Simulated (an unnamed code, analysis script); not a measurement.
## From E(q) to J by hand: EuTiO3

Solve by hand for the leading couplings of EuTiO3 from a few spiral energies, and test them on the rest.

Method: PBEsol with U = 6 eV on Eu f and U = 3 eV on Ti d (ortho-atomic projectors), PAW set soft_1, in the unnamed code.

**What experiment says.**

“Magnetodielectric effect and optic soft mode behaviour in quantum paraelectric EuTiO3 ceramics” (2007, arxiv:0706.1882) quotes from earlier work for EuTiO3, cubic perovskite (earlier work): ordering temperature (Neel temperature) 5.3 K [literature value cited from earlier work].

### Step 1. The starting structure

It takes space group Pm-3m (No. 221, cubic). Conventional cell: a = 3.905 Å, b = 3.905 Å, c = 3.905 Å, α = 90.00°, β = 90.00°, γ = 90.00°. Nearest to Eu lie 12 O at 2.76 Å. Nearest to Ti lie 6 O at 1.95 Å. Nearest to O lie 2 Ti at 1.95 Å and 4 Eu at 2.76 Å. Farther neighbours and most contacts between anions are not listed.

### Step 2. One of the runs

The input, input.yaml:

```yaml
crystal:
  lattice:
    - [3.905, 0.0, 0.0]
    - [0.0, 3.905, 0.0]
    - [0.0, 0.0, 3.905]
  atoms:
    - { symbol: Eu, position: [0.0, 0.0, 0.0], spin: 6.82, spin_axis: [1.0, 0.0, 0.0] }
    - { symbol: Ti, position: [0.5, 0.5, 0.5] }
    - { symbol: O, position: [0.5, 0.5, 0.0] }
    - { symbol: O, position: [0.0, 0.5, 0.5] }
    - { symbol: O, position: [0.5, 0.0, 0.5] }
kpoints:
  mp_grid: { grid: [8, 8, 8] }
hamiltonian:
  xc: pbesol
  hubbard:
    projectors: ortho-atomic
    sites:
      - { species: Eu, l: f, u_eff: 6.0 }
      - { species: Ti, l: d, u_eff: 3.0 }
  pseudopotentials: { kind: paw, paw: { folder: soft_1 }, xc_functional: pbe }
scf:
  occupations: { method: fermi_dirac, width: 0.05 }
  max_iter: 120
  convergence: { dr2_threshold: 1.0e-08 }
basis:
  ecutwfc: 420.0
magnetization:
  noncollinear: true
  spin_spiral: { q: [0.5, 0.5, 0.5] }
  spin_locking: { lock_directions: true }
checkpoint:
  read: start
```

The run is started by

```sh
$ dft run input.yaml --threads 2 --pin off --max-ram 5632MiB --backend cpu --events-out ev --progress --plain --runs-dir out
```

Numbers of over 12 decimals in the logs are rounded to 6 here.

Output:

```text
[...]
k-point 0: bands = [... 43 lower, 12.4301, 12.4301, 12.4877, 12.7795, 14.9711, 14.9711, 14.9759, 15.0256, ... 11 higher]
  k-point 1: bands = [... 43 lower, 12.4243, 12.4531, 12.4885, 12.7189, 14.6711, 14.7517, 14.9081, 15.0880, ... 11 higher]
  k-point 2: bands = [... 43 lower, 12.4188, 12.4893, 12.4911, 12.6469, 14.5583, 14.6854, 14.8703, 15.1177, ... 11 higher]
  k-point 511: bands = [... 43 lower, 12.5072, 12.5525, 12.5525, 12.7822, 14.0852, 14.1386, 14.1386, 15.6983, ... 11 higher]
[key lines of the parts left out:]
SCF converged after 10 iterations (8 of them on 58 bands)
Magnetization: |M| = 6.3155 μB,  M = (+6.3155, -0.0000, +0.0000) μB
Free energy (F): -12826.780539 eV
Fermi energy:    13.217008 eV
```

It took 18 min on 2 threads of Arm Neoverse V1, shared host; peak memory 4.6 GiB.

### Step 3. The energies

All runs are this input with another q; energies count from q = 0, for the one Eu atom of the cell, with the moments at 90° to the axis. The moment in the atom's sphere stays within 1 % of 6.82 μB.

| q (reciprocal lattice) | E(q) − E(0) (meV) |
| --- | --- |
| (0, 0.25, 0) | 1.23 |
| (0, 0.5, 0) | ? |
| (0.25, 0.5, 0) | 2.67 |
| (0.5, 0.5, 0) | 2.96 |
| (0.25, 0.25, 0) | 1.95 |
| (0.25, 0.25, 0.25) | 2.19 |
| (0.5, 0.5, 0.5) | 1.74 |

Wanted: the energy at q = (0, 0.5, 0).

### Step 4. The model

With E = −Σ J_ij e_i·e_j over ordered pairs of unit vectors, a spiral of cone angle θ has e_i·e_j = cos²θ + sin²θ cos(2π q·n) for atoms a lattice vector n apart. So E(q) − E(0) = sin²θ Σ_shells J_s c_s(q), with c_s(q) = Σ_n [1 − cos(2π q·n)] over the vectors of shell s; here sin²θ = 1.

The nearest 2 shells of Eu: 6 atoms at 3.90 Å and 12 atoms at 5.52 Å.

| q | c_1 | c_2 |
| --- | --- | --- |
| (0, 0.25, 0) | 2 | 8 |
| (0, 0.5, 0) | 4 | 16 |
| (0.25, 0.5, 0) | 6 | 16 |
| (0.5, 0.5, 0) | 8 | 16 |
| (0.25, 0.25, 0) | 4 | 12 |
| (0.25, 0.25, 0.25) | 6 | 12 |
| (0.5, 0.5, 0.5) | 12 | 0 |

### Step 5. Solving for the couplings

2 wavevectors fix 2 couplings:

- 6 J_1 + 16 J_2 = 2.67 meV, at q = (0.25, 0.5, 0)
- 12 J_1 + 0 J_2 = 1.74 meV, at q = (0.5, 0.5, 0.5)

The solution is J_1 = 0.145 meV and J_2 = 0.112 meV. The other points test it:

| q | from the model (meV) | computed (meV) |
| --- | --- | --- |
| (0, 0.25, 0) | 1.19 | 1.23 |
| (0.5, 0.5, 0) | 2.96 | 2.96 |
| (0.25, 0.25, 0) | 1.93 | 1.95 |
| (0.25, 0.25, 0.25) | 2.22 | 2.19 |

At the withheld point, 4 × (0.145) + 16 × (0.112) = 2.38 meV.

### Step 6. An ordering temperature

In mean field, classical unit spins order at k_BT = (2/3) J(q*), where J(q) = J(0) − Σ J_s c_s(q) and q* makes it largest. Here J(0) = 6 × (0.145) + 12 × (0.112) = 2.22 meV. No wavevector on a grid of twelfths raises it, so q* = 0. T = 2 × 2.220 / (3 × 0.08617) = 17.2 K.

### Step 7. Summary of results

| Property | Result |
| --- | --- |
| predicted at the withheld point | 2.38 meV |
| computed there | 2.38 meV |
| J_1 | 0.145 meV |
| J_2 | 0.112 meV |
| mean-field temperature by hand | 17.2 K |

What this shows: The model predicts 2.38 meV at the withheld point, and the run gave 2.38 meV, a miss of 0.12 % of the energy range. The points that fix the couplings were chosen among well-conditioned sets, weighing the miss at the visible test points against simple coefficients; there 2 shells miss by up to 0.042 meV, 1.4 % of the range. A least-squares fit of 4 shells to the points with a result, r.m.s. miss 0.018 meV, gives J_1 = 0.143 and J_2 = 0.113 meV and 17.2 K. Mean field leaves out fluctuations and runs high. No spin–orbit coupling is included.

Comparison with the measured values:

| quantity | measured | mean field, by hand |
| --- | --- | --- |
| ordering temperature (K) | 5.3 | 17.2 (+224.1 %) |

Measured values from arxiv:0706.1882 (2007).

Verdict: The ordering temperature is off by +224.1 %: a clear miss. Mean-field temperatures run high for given couplings and spin length. No cell relaxation is part of this session.

[Logs and program files are shortened in this print: banners, set-up blocks, solver, clock and traceback lines can be left out without a mark of their own.]

[Logs are printed without paths, hosts, clocks, repeated set-up lines and the standing remarks that a program may print on its own settings, such as how far it seeks lower states.]

[Hosts, paths, dates, database ids (printed as entryN), source tags and the programs' standing remarks are cut or masked in the printed files.]
